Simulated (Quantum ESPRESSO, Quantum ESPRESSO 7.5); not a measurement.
## Complex bands of KZnCl3 (cubic perovskite type) under compression and tension

Wanted: energy, gap and decay constants of KZnCl3 (cubic perovskite type) over a range of lattice constants.

Main program and level: Quantum ESPRESSO 7.5; plane-wave DFT, PBE, GBRV ultrasoft pseudopotentials.

This is a report of a sequence of runs, with most program output left out.

The structure was built from a prototype and need not be the compound's stable phase.

## (1) Starting point

It takes space group Pm-3m (No. 221, cubic). Conventional cell: a = 4.789 Å, b = 4.789 Å, c = 4.789 Å, α = 90.00°, β = 90.00°, γ = 90.00°. Nearest to K lie 12 Cl at 3.39 Å. Cl has 2 Zn at 2.39 Å and 4 K at 3.39 Å nearest. Nearest to Zn lie 6 Cl at 2.39 Å. Farther neighbours and most contacts between anions are not listed.

Coordinates:

```cif
data_structure
_symmetry_space_group_name_H-M 'Pm-3m'
_symmetry_Int_Tables_number 221
_cell_length_a 4.7890
_cell_length_b 4.7890
_cell_length_c 4.7890
_cell_angle_alpha 90.000
_cell_angle_beta 90.000
_cell_angle_gamma 90.000
_cell_volume 109.83
loop_
_atom_site_label
_atom_site_type_symbol
_atom_site_symmetry_multiplicity
_atom_site_Wyckoff_symbol
_atom_site_fract_x
_atom_site_fract_y
_atom_site_fract_z
_atom_site_occupancy
K1 K 1 a 0.00000 0.00000 0.00000 1
Cl1 Cl 3 c 0.50000 0.50000 0.00000 1
Zn1 Zn 1 b 0.50000 0.50000 0.50000 1
```

## (2) Ground state, a = 4.789 Å

pwcond needs a cell whose third axis lies along the current and stands perpendicular to the other two.

Input file a0.scf.in:

```
&control
  prefix = 'a0.scf'
  outdir = './out'
  pseudo_dir = './pseudo'
  calculation = 'scf'
  tprnfor = .true.
/
&system
  ibrav = 0
  nat = 5
  ntyp = 3
  ecutwfc = 40
  ecutrho = 200
  occupations = 'fixed'
  nbnd = 29
/
&electrons
  conv_thr = 1e-09
  mixing_beta = 0.6
  electron_maxstep = 120
/
ATOMIC_SPECIES
  K   39.0983  k_pbe_v1.4.uspp.F.UPF
  Cl  35.4500  cl_pbe_v1.4.uspp.F.UPF
  Zn  65.3800  zn_pbe_v1.uspp.F.UPF
CELL_PARAMETERS angstrom
  4.78900000000000 0.00000000000000 0.00000000000000
  0.00000000000000 4.78900000000000 0.00000000000000
  0.00000000000000 0.00000000000000 4.78900000000000
ATOMIC_POSITIONS crystal
  K   0.000000000000 0.000000000000 0.000000000000
  Cl  0.500000000000 0.500000000000 0.000000000000
  Zn  0.500000000000 0.500000000000 0.500000000000
  Cl  0.500000000000 0.000000000000 0.500000000000
  Cl  0.000000000000 0.500000000000 0.500000000000
K_POINTS automatic
  6 6 6 0 0 0
```

Command:

```bash
$ OMP_NUM_THREADS=1 mpirun -n 4 pw.x -nk 4 -in a0.scf.in > a0.scf.out
```

The job ended after 8.8 s (4 MPI ranks of Intel Xeon 6975P-C (Granite Rapids), shared host; peak memory 0.43 GiB; 34 s of CPU time).

This step gave:

| Property | Result |
| --- | --- |
| free energy | -8420.8011 eV |
| valence top, on the run's zero | 4.254 eV |
| conduction bottom, on the run's zero | 6.005 eV |
| gap by band count | 1.750 eV |

## (3) Complex band structure, a = 4.789 Å

ikind = 0 solves one period of the crystal for all kz, real and complex, at each energy and k across. ewind and epsproj trim the two-dimensional plane-wave basis; nz1 sets the subslabs.

Input file a0.cbs.in:

```
&inputcond
  outdir = './out'
  prefixl = 'a0.scf'
  band_file = 'a0.cbs'
  ikind = 0
  ewind = 4.0
  epsproj = 1e-05
  nz1 = 7
  energy0 = 7.02
  denergy = -0.27
/
3
  0.00000000 0.00000000 1.00000000
  0.50000000 0.00000000 1.00000000
  0.50000000 0.50000000 1.00000000
31
```

Command:

```bash
$ OMP_NUM_THREADS=1 mpirun -n 4 pwcond.x -in a0.cbs.in > a0.cbs.out
```

It took 2.4 min on 4 MPI ranks; peak memory 0.41 GiB.

Numbers from this step:

* peak of the smallest κ at the zone centre: 0.219 Å⁻¹
* energy of the peak at the zone centre: 0.27 eV
* peak of the smallest κ at (1/2, 0): 0.602 Å⁻¹
* peak of the smallest κ at (1/2, 1/2): 0.361 Å⁻¹

K across = (0, 0) in the cell's reciprocal vectors; values within 0.0025 1/Å of each other count once, columns are sorted by size at each energy, a dash where no further value was kept. Im kz of the slowest decaying states against energy, zero at the highest filled level of the SCF mesh:

```
energy (eV)  decay 1 (Å⁻¹)  decay 2 (Å⁻¹)  decay 3 (Å⁻¹)
      -1.08          0.494           0.62           1.10
      -0.81           0.29          0.423          0.602
      -0.54          0.098          0.237          0.401
      -0.27          0.172          0.395          0.462
       0.00          0.205          0.473          0.502
       0.27          0.219          0.524           0.53
       0.54          0.219          0.545           0.55
       0.81          0.209          0.538          0.564
       1.08          0.187          0.531          0.574
       1.35          0.151          0.524           0.58
       1.62           0.09          0.516          0.582
       1.89          0.508          0.583          0.641
       2.16          0.498          0.581          0.646
       2.43          0.488          0.576          0.647
       2.70          0.475           0.57          0.647
       3.24          0.445          0.552          0.639
       3.51          0.427          0.541          0.632
       3.78          0.405          0.527          0.623
       4.05          0.381          0.512          0.612
       4.32          0.353          0.494          0.599
       4.59           0.32          0.475          0.584
       4.86           0.28          0.453          0.568
       5.13          0.081          0.229          0.427
       5.40          0.113          0.158          0.399
       5.67          0.132          0.366          0.465
       5.94          0.144          0.327          0.413
       6.21           0.15           0.28          0.351
       6.48          0.152          0.219          0.273
       6.75          0.124          0.149          0.154
       7.02          0.141           0.32          0.499
```

K across = (1/2, 0) in the cell's reciprocal vectors; values within 0.0025 1/Å of each other count once, columns are sorted by size at each energy, a dash where no further value was kept. Im kz of the slowest decaying states against energy, zero at the highest filled level of the SCF mesh:

```
energy (eV)  decay 1 (Å⁻¹)  decay 2 (Å⁻¹)  decay 3 (Å⁻¹)
      -1.08            0.3           0.49          0.571
      -0.81          0.111          0.392          0.642
      -0.54           0.32          0.517           0.69
      -0.27          0.418          0.576          0.724
       0.00           0.05          0.167          0.485
       0.27          0.196          0.291          0.536
       0.54          0.266          0.366          0.575
       0.81          0.317          0.421          0.607
       1.08           0.36          0.464          0.634
       1.35          0.398          0.497          0.655
       1.62          0.434          0.525          0.672
       1.89          0.468          0.547          0.669
       2.16          0.503          0.564          0.664
       2.43          0.541          0.578          0.656
       2.70          0.585          0.589          0.645
       2.97          0.597           0.63          0.636
       3.24          0.602          0.609            0.7
       3.51          0.578          0.604          0.712
       3.78           0.53          0.604          0.693
       4.05           0.46          0.601          0.672
       4.32          0.373          0.596           0.65
       4.59          0.266          0.588          0.622
       4.86          0.093          0.576          0.596
       5.13          0.561           0.57          0.576
       5.40          0.543          0.547           0.66
       5.67          0.516          0.521          0.641
       5.94          0.482          0.487          0.494
       6.21          0.444          0.455          0.462
       6.48            0.4          0.419          0.424
       6.75          0.349          0.377          0.553
       7.02           0.02          0.286          0.319
```

K across = (1/2, 1/2) in the cell's reciprocal vectors; values within 0.0025 1/Å of each other count once, columns are sorted by size at each energy, a dash where no further value was kept. The Im kz of the slowest decaying states by energy, zero at the highest filled level of the SCF mesh:

```
energy (eV)  decay 1 (Å⁻¹)  decay 2 (Å⁻¹)  decay 3 (Å⁻¹)
      -1.08          0.605           1.11           1.15
      -0.81          0.631           1.02           1.14
      -0.27          0.664          0.684          0.895
       0.00          0.009          0.134          0.573
       0.54           0.19          0.323          0.686
       0.81          0.227          0.372          0.688
       1.35           0.28          0.436          0.685
       1.62            0.3          0.457           0.68
       1.89          0.316          0.473          0.674
       2.43           0.34          0.492          0.656
       2.70          0.349          0.497          0.645
       3.24          0.359          0.495          0.616
       3.51          0.361           0.49          0.599
       4.05          0.358           0.47          0.559
       4.32          0.352          0.456          0.536
       4.59          0.343          0.437           0.51
       5.13          0.314          0.387          0.449
       5.40          0.292          0.353          0.412
       5.94          0.219          0.254          0.319
       6.21           0.15           0.17          0.255
       6.75          0.328          0.623          0.775
       7.02           0.07          0.587          0.738
```

## (4) Ground state, a = 4.941 Å

a1.scf.in is the input of step 2 with these lines changed:

```diff
@@ -1,3 +1,3 @@
 &control
-  prefix = 'a0.scf'
+  prefix = 'a1.scf'
   outdir = './out'
@@ -26,5 +26,5 @@
 CELL_PARAMETERS angstrom
-  4.78900000000000 0.00000000000000 0.00000000000000
-  0.00000000000000 4.78900000000000 0.00000000000000
-  0.00000000000000 0.00000000000000 4.78900000000000
+  4.94100000000000 0.00000000000000 0.00000000000000
+  0.00000000000000 4.94100000000000 0.00000000000000
+  0.00000000000000 0.00000000000000 4.94100000000000
 ATOMIC_POSITIONS crystal
```

Command:

```bash
$ OMP_NUM_THREADS=1 mpirun -n 4 pw.x -nk 4 -in a1.scf.in > a1.scf.out
```

It took 9.1 s on 4 MPI ranks; peak memory 0.45 GiB; 35 s of CPU time.

This step gave:

| Quantity | Value |
| --- | --- |
| free energy | -8420.9827 eV |
| valence top, on the run's zero | 3.151 eV |
| conduction bottom, on the run's zero | 4.678 eV |
| gap by band count | 1.527 eV |

## (5) Complex bands with pwcond.x, a = 4.941 Å

a1.cbs.in is the input of step 3 with these lines changed:

```diff
@@ -2,4 +2,4 @@
   outdir = './out'
-  prefixl = 'a0.scf'
-  band_file = 'a0.cbs'
+  prefixl = 'a1.scf'
+  band_file = 'a1.cbs'
   ikind = 0
```

Command:

```bash
$ OMP_NUM_THREADS=1 mpirun -n 4 pwcond.x -in a1.cbs.in > a1.cbs.out
```

Wall time 2.8 min (4 MPI ranks); peak memory 0.42 GiB; 11 min of CPU time.

Numbers from this step:

* peak of the smallest κ at the zone centre: 0.193 Å⁻¹
* peak of the smallest κ at (1/2, 0): 0.603 Å⁻¹
* peak of the smallest κ at (1/2, 1/2): 0.391 Å⁻¹

K across = (0, 0) in the cell's reciprocal vectors; values within 0.0025 1/Å of each other count once, columns are sorted by size at each energy, a dash where no further value was kept. The Im kz of the slowest decaying states by energy, zero at the highest filled level of the SCF mesh:

```
energy (eV)  decay 1 (Å⁻¹)  decay 2 (Å⁻¹)  decay 3 (Å⁻¹)
      -1.08          0.171          0.198          0.601
      -0.81          0.488          0.588           1.10
      -0.27          0.135          0.337          0.437
       0.00          0.177          0.444          0.495
       0.54          0.193          0.552          0.559
       0.81          0.178          0.547          0.577
       1.35          0.099          0.536          0.597
       1.62          0.529          0.602          0.646
       1.89          0.521          0.604          0.656
       2.43            0.5            0.6          0.668
       2.70          0.486          0.595           0.67
       3.24          0.454          0.579          0.666
       3.51          0.434          0.568          0.661
       4.05          0.385          0.541          0.644
       4.32          0.354          0.525          0.633
       4.59          0.075          0.317          0.507
       5.13           0.14          0.214          0.463
       5.40          0.124          0.156          0.436
       5.94          0.173          0.372          0.466
       6.21          0.175          0.331          0.413
       6.75          0.168          0.215          0.268
       7.02          0.105          0.131          0.159
```

## (6) Ground state, a = 5.094 Å

a2.scf.in is the input of step 4 with these lines changed:

```diff
@@ -1,3 +1,3 @@
 &control
-  prefix = 'a1.scf'
+  prefix = 'a2.scf'
   outdir = './out'
@@ -26,5 +26,5 @@
 CELL_PARAMETERS angstrom
-  4.94100000000000 0.00000000000000 0.00000000000000
-  0.00000000000000 4.94100000000000 0.00000000000000
-  0.00000000000000 0.00000000000000 4.94100000000000
+  5.09400000000000 0.00000000000000 0.00000000000000
+  0.00000000000000 5.09400000000000 0.00000000000000
+  0.00000000000000 0.00000000000000 5.09400000000000
 ATOMIC_POSITIONS crystal
```

Command:

```bash
$ OMP_NUM_THREADS=1 mpirun -n 4 pw.x -nk 4 -in a2.scf.in > a2.scf.out
```

Elapsed: 10 s, on 4 MPI ranks; peak memory 0.47 GiB.

This step gave:

```
free energy                          : -8420.9158 eV
valence top, on the run's zero       : 2.265 eV
conduction bottom, on the run's zero : 3.481 eV
gap by band count                    : 1.215 eV
```

The run needed 11 iterations to bring the estimated error under 1e-09 Ry.

## (7) Complex bands with pwcond.x, a = 5.094 Å

a2.cbs.in is the input of step 5 with these lines changed:

```diff
@@ -2,4 +2,4 @@
   outdir = './out'
-  prefixl = 'a1.scf'
-  band_file = 'a1.cbs'
+  prefixl = 'a2.scf'
+  band_file = 'a2.cbs'
   ikind = 0
```

Command:

```bash
$ OMP_NUM_THREADS=1 mpirun -n 4 pwcond.x -in a2.cbs.in > a2.cbs.out
```

Elapsed: 3.1 min, on 4 MPI ranks; peak memory 0.43 GiB; 12 min of CPU time.

Numbers from this step:

| Property | Result |
| --- | --- |
| peak of the smallest κ at the zone centre | 0.17 Å⁻¹ |
| peak of the smallest κ at (1/2, 0) | 0.597 Å⁻¹ |
| peak of the smallest κ at (1/2, 1/2) | 0.443 Å⁻¹ |

K across = (0, 0) in the cell's reciprocal vectors; values within 0.0025 1/Å of each other count once, columns are sorted by size at each energy, a dash where no further value was kept. The Im kz of the slowest decaying states by energy, zero at the highest filled level of the SCF mesh:

```
energy (eV)  decay 1 (Å⁻¹)  decay 2 (Å⁻¹)  decay 3 (Å⁻¹)
      -1.08          0.278          0.384          0.568
      -0.81          0.563          0.649           1.11
      -0.54          0.275          0.409          0.559
      -0.27          0.116          0.316          0.426
       0.00          0.159          0.438          0.498
       0.27           0.17          0.509          0.542
       0.54          0.162          0.554          0.559
       0.81          0.136          0.552          0.592
       1.08          0.084          0.549          0.606
       1.35          0.544          0.615          0.645
       1.62          0.537          0.621          0.662
       1.89          0.529          0.623          0.674
       2.16          0.519          0.623          0.683
       2.43          0.507           0.62          0.689
       2.70          0.493          0.615          0.692
       2.97          0.476          0.608          0.693
       3.24          0.457          0.599          0.691
       3.51          0.435          0.589          0.687
       3.78           0.41          0.576          0.681
       4.05          0.079           0.38          0.562
       4.32          0.123          0.345          0.546
       4.59          0.149          0.303          0.528
       4.86          0.167          0.251          0.507
       5.13          0.178          0.484          0.613
       5.40          0.187          0.458          0.577
       5.67          0.191          0.429          0.537
       5.94          0.192          0.396          0.493
       6.21          0.189          0.357          0.443
       6.48          0.184          0.309          0.384
       6.75          0.175          0.249           0.31
       7.02           0.16            0.2          0.412
```

K across = (1/2, 0) in the cell's reciprocal vectors; values within 0.0025 1/Å of each other count once, columns are sorted by size at each energy, a dash where no further value was kept. Table of Im kz of the slowest decaying states by energy, zero at the highest filled level of the SCF mesh:

```
energy (eV)  decay 1 (Å⁻¹)  decay 2 (Å⁻¹)  decay 3 (Å⁻¹)
      -1.08           0.09          0.164          0.219
      -0.81          0.281          0.442          0.545
      -0.54            0.1          0.266          0.648
      -0.27          0.342          0.481          0.708
       0.00          0.073          0.204          0.447
       0.27          0.282           0.29          0.517
       0.54          0.352          0.378           0.57
       0.81          0.405          0.443          0.612
       1.08          0.454          0.491          0.645
       1.35          0.505          0.529           0.65
       1.62          0.558          0.561          0.647
       1.89           0.58          0.626          0.636
       2.16          0.597          0.615          0.706
       2.43          0.578          0.609          0.745
       2.70           0.52          0.617          0.756
       3.24          0.367          0.623          0.708
       3.51          0.274           0.62          0.685
       3.78          0.145          0.615          0.665
       4.05          0.606          0.646          0.674
       4.32          0.594          0.627          0.651
       4.59          0.579          0.607          0.627
       4.86           0.56          0.585            0.6
       5.13          0.538          0.562          0.571
       5.40          0.512          0.536           0.54
       5.67           0.04          0.481          0.505
       5.94          0.084          0.445          0.466
       6.21          0.098          0.402          0.421
       6.48          0.099          0.349          0.368
       6.75          0.087          0.279            0.3
       7.02          0.057          0.171          0.205
```

K across = (1/2, 1/2) in the cell's reciprocal vectors; values within 0.0025 1/Å of each other count once, columns are sorted by size at each energy, a dash where no further value was kept. Table of Im kz of the slowest decaying states by energy, zero at the highest filled level of the SCF mesh:

```
energy (eV)  decay 1 (Å⁻¹)  decay 2 (Å⁻¹)  decay 3 (Å⁻¹)
      -1.08          0.019          0.563           1.12
      -0.81          0.612            1.1           1.12
      -0.54          0.646          0.984           1.00
      -0.27          0.609           0.67          0.843
       0.00          0.023          0.063          0.136
       0.27            0.2           0.25          0.698
       0.54          0.244          0.337          0.706
       0.81          0.279          0.395          0.711
       1.08          0.307          0.437          0.712
       1.35          0.331          0.469          0.711
       1.62          0.351          0.492          0.708
       1.89          0.368          0.509          0.702
       2.16          0.382          0.521          0.695
       2.43          0.395          0.529          0.686
       2.70          0.406          0.532          0.674
       3.24          0.423          0.527          0.646
       3.51           0.43           0.52          0.629
       3.78          0.435          0.509           0.61
       4.05          0.439          0.495          0.588
       4.32          0.442          0.476          0.565
       4.59          0.443          0.454          0.538
       4.86          0.426          0.442          0.509
       5.13          0.392          0.433          0.439
       5.40          0.289          0.349          0.433
       5.67          0.294          0.394          0.423
       5.94          0.215          0.343          0.408
       6.21          0.021          0.279          0.388
       6.48          0.168          0.189          0.363
       6.75          0.197          0.333          0.618
       7.02          0.182          0.306          0.584
```

## (8) Self-consistent run, a = 5.247 Å

a3.scf.in is the input of step 6 with these lines changed:

```diff
@@ -1,3 +1,3 @@
 &control
-  prefix = 'a2.scf'
+  prefix = 'a3.scf'
   outdir = './out'
@@ -26,5 +26,5 @@
 CELL_PARAMETERS angstrom
-  5.09400000000000 0.00000000000000 0.00000000000000
-  0.00000000000000 5.09400000000000 0.00000000000000
-  0.00000000000000 0.00000000000000 5.09400000000000
+  5.24700000000000 0.00000000000000 0.00000000000000
+  0.00000000000000 5.24700000000000 0.00000000000000
+  0.00000000000000 0.00000000000000 5.24700000000000
 ATOMIC_POSITIONS crystal
```

Command:

```bash
$ OMP_NUM_THREADS=1 mpirun -n 4 pw.x -nk 4 -in a3.scf.in > a3.scf.out
```

Wall time 11 s (4 MPI ranks); peak memory 0.49 GiB.

Numbers from this step:

```
free energy                          : -8420.6720 eV
valence top, on the run's zero       : 1.493 eV
conduction bottom, on the run's zero : 2.417 eV
gap by band count                    : 0.9234 eV
```

(Continued in part 2 of 2.)

[Logs are printed without paths, hosts, clocks, repeated set-up lines and the standing remarks that a program may print on its own settings, such as how far it seeks lower states.]

[Hosts, paths, dates, database ids (printed as entryN), source tags and the programs' standing remarks are cut or masked in the printed files.]

[Maps of the electrostatic potential energy from the unnamed code leave out the sawtooth potential of an applied field or a dipole correction, so their vacuum need not be flat; planar profiles and work functions include it.]
